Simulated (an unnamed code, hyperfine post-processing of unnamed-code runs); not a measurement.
# A contact shift by hand: 119Sn in Li2NiSnO4

A spin-polarised calculation (DFT, r2SCAN, plane-wave PAW, default files (PAW set soft_2), collinear spin, scalar-relativistic; the unnamed code) with all Ni moments parallel (S = 1 each) puts a spin density ρ↑ − ρ↓ of -0.9294 e/Å³, counted along the moments, at one Sn nucleus (4 Ni through links of 93 to 96° (8)). Take g = 2, spin-only moments and Θ = 0 K (a pure Curie law); γ/2π of 119Sn is -15.9660 MHz/T.

**Task.** Find the contact field, the hyperfine constant and the contact shift at 330 K and 290 K, supposing that the crystal is a paramagnet with these local moments at both.

1. A spin density ρ_s carries a moment density μB ρ_s, and the contact field is B_c = (2μ₀/3) μB ρ_s. For 1 e/Å³ that is 7.769 T, so B_c = -7.221 T.

2. With H = A S·I summed over the ions, A = γB_c/(2πS) = -15.9660 × −7.221 / 1 = 115 MHz.

3. In a field B0 the paramagnet reaches only a fraction of saturation, M/M_sat = g μB (S + 1) B0 / [3 k_B (T − Θ)]. At 330 K this is 2.7140e-03 per tesla, or 1.91 % at 7.05 T.

4. The shift is that fraction of B_c over B0, so B0 drops out: δ = -7.221 × 2.7140e-03 × 10⁶ = -19600 ppm at 330 K.

5. At 290 K it scales by (330 − Θ)/(290 − Θ) = 1.138, to -22300 ppm.

6. The sign says that the spin at the nucleus is opposite to the Ni moments, as where spin polarisation outweighs delocalisation. Over this level and the 2 others of the session's ladder with the same moment and an open gap (any hybrids aside), the field runs from -7.22 to -4.17 T. Spin flips in this cell gave a rough Θ of -371 K, not relied on, which would scale the first shift by 0.47. The flip reverses only 2 of the 4 nearest couplings; if all are alike and farther ones are small, Θ would be near -742 K, and at 330 K every shift would be 0.31 times the value at Θ = 0. Orbital and pseudocontact parts are not included.

Measured cost of this study's runs, whether or not they are used above (unnamed code, Li2NiSnO4, 16 atoms), all on 4 threads of Arm Neoverse V1, shared host:

| run | level | k-mesh | cutoff | runs | wall time |
| --- | --- | --- | --- | --- | --- |
| relaxation of atoms and fields at the nuclei | r2SCAN, spin-polarised | 3×5×5 | 500 eV | 1 | 2.4 min |
| SCF and fields at the nuclei | r2SCAN, spin-polarised | 3×6×6 | 500 eV | 2 | 55 s to 2.1 min each |
| SCF and fields at the nuclei | PBEsol+U, spin-polarised | 3×6×6 | 420 eV | 1 | 49 s |
| SCF and fields at the nuclei | LDA+U, spin-polarised | 3×6×6 | 420 eV | 1 | 52 s |
| SCF and fields at the nuclei (altered settings) | RPBE, spin-polarised | 3×6×6 | 420 eV | 1 | 70 s |
| SCF and fields at the nuclei (altered settings) | r2SCAN, spin-polarised | 1×2×2 | 500 eV | 1 | 22 s |

[Hosts, paths, dates, database ids (printed as entryN), source tags and the programs' standing remarks are cut or masked in the printed files.]
